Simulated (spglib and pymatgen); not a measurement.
Simulated powder pattern, Cu Kα, λ = 1.54184 Å (kinematic, ideal powder, no thermal factors, no anomalous dispersion; the 14 strongest lines at most, above 1 %, up to 2θ = 90°):

```json
[
 {"2θ (°)": "10.77", "I/Imax (%)": "54"},
 {"2θ (°)": "10.92", "I/Imax (%)": "100"},
 {"2θ (°)": "11.39", "I/Imax (%)": "98"},
 {"2θ (°)": "13.32", "I/Imax (%)": "34"},
 {"2θ (°)": "14.85", "I/Imax (%)": "31"},
 {"2θ (°)": "28.71", "I/Imax (%)": "23"},
 {"2θ (°)": "29.45", "I/Imax (%)": "93"},
 {"2θ (°)": "29.73", "I/Imax (%)": "85"},
 {"2θ (°)": "29.79", "I/Imax (%)": "20"},
 {"2θ (°)": "30.51", "I/Imax (%)": "89"},
 {"2θ (°)": "34.64", "I/Imax (%)": "19"},
 {"2θ (°)": "37.82", "I/Imax (%)": "35"},
 {"2θ (°)": "38.31", "I/Imax (%)": "19"},
 {"2θ (°)": "53.39", "I/Imax (%)": "22"}
]
```

Problem. Pick the candidate that matches the pattern.
(A) K5Tl3O, Cmcm (No. 63), a = 8.3614 Å, b = 32.8513 Å, c = 8.8162 Å, α = β = γ = 90.00°
(B) TlCuO2, P2₁/m (No. 11), a = 5.6751 Å, b = 5.4856 Å, c = 5.8599 Å, α = γ = 90.00°, β = 118.33°
(C) TlAuO2, R-3m, hexagonal axes (No. 166), a = b = 3.4742 Å, c = 18.7756 Å, α = β = 90.00°, γ = 120.00°
(D) K3ClO, Pm (No. 6), a = 5.1439 Å, b = 5.1368 Å, c = 5.1467 Å, α = γ = 90.00°, β = 90.46°

Solution. A, K5Tl3O, Cmcm (No. 63), a = 8.3614 Å, b = 32.8513 Å, c = 8.8162 Å, α = β = γ = 90.00°

Other candidates: TlCuO2, DFT-relaxed, Materials Project mp-997042; TlAuO2, DFT-relaxed, Materials Project mp-996981; K3ClO, DFT-relaxed, Materials Project mp-1223812.

Structure: Materials Project mp-555531, relaxed with DFT. Worked out with spglib and pymatgen to 0.01 Å.
